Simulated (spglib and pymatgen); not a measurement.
```cif
data_Cr2Nb8S16
_chemical_formula_sum 'Nb8 Cr2 S16'
_space_group_name_H-M_alt 'P63/mmc'
_space_group_IT_number 194
_space_group_name_Hall '-P 6c 2c'
_cell_length_a 6.70030
_cell_length_b 6.70030
_cell_length_c 12.11627
_cell_angle_alpha 90.000
_cell_angle_beta 90.000
_cell_angle_gamma 120.000
loop_
_atom_site_label
_atom_site_type_symbol
_atom_site_symmetry_multiplicity
_atom_site_Wyckoff_symbol
_atom_site_fract_x
_atom_site_fract_y
_atom_site_fract_z
_atom_site_occupancy
Nb1 Nb 6 h 0.01282 0.50641 0.25000 1
Nb2 Nb 2 b 0.00000 0.00000 0.25000 1
Cr1 Cr 2 a 0.00000 0.00000 0.00000 1
S1 S 12 k 0.33207 0.16604 0.12063 1
S2 S 4 f 0.33333 0.66667 0.11790 1
```

Decompose the zone-centre vibrations into irreducible representations and say which are IR or Raman active.

Point group 6/mmm, 26 atoms in the primitive cell, 78 modes. Γ = 4A1g + 2A2g + 5B1g + B2g + 5E1g + 7E2g + A1u + 6A2u + 2B1u + 5B2u + 8E1u + 6E2u. Acoustic: A2u + E1u. IR active: 5A2u + 7E1u. Raman active: 4A1g + 5E1g + 7E2g. Silent: 2A2g + 5B1g + B2g + A1u + 2B1u + 5B2u + 6E2u. (Labels as in phonopy's character tables, standard setting.)

Which tensor components does the point group allow?


```
Property                                                                                Value
------------------------  -------------------------------------------------------------------
Point group                                                                             6/mmm
Centre of inversion                                                                       yes
Chiral (Sohncke) group                                                                     no
Spontaneous polarisation                                                            forbidden
Dielectric tensor                                       2 independent; non-zero ε11, ε22, ε33
Piezoelectric tensor                                                                 all zero
Elastic tensor            5 independent; non-zero C11, C12, C13, C22, C23, C33, C44, C55, C66
```

(Cartesian frame: a along x, b in the xy plane; Voigt indices.)

Structure: Materials Project mp-5306, relaxed with DFT. Worked out with spglib and pymatgen to 0.01 Å.
